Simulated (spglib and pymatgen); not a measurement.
Space group F-43m (No. 216); a = b = c = 7.0942 Å, α = β = γ = 90.00°

| atom | site | symmetry | x | y | z |
|---|---|---|---|---|---|
| Yb | 4a | -43m | 0.0000 | 0.0000 | 0.0000 |
| Cu | 16e | .3m | 0.3755 | 0.3755 | 0.3755 |
| Ag | 4d | -43m | 0.7500 | 0.7500 | 0.7500 |

Task: Do the factor-group analysis of the Γ-point phonons.

Result: Point group -43m, 6 atoms in the primitive cell, 18 modes. Γ = A1 + E + T1 + 4T2. Acoustic: T2. IR active: 3T2. Raman active: A1 + E + 3T2. Silent: T1. (Labels as in phonopy's character tables, standard setting.)

Structure: Materials Project mp-1077741, relaxed with DFT. Analysis: spglib and pymatgen, 0.01 Å.
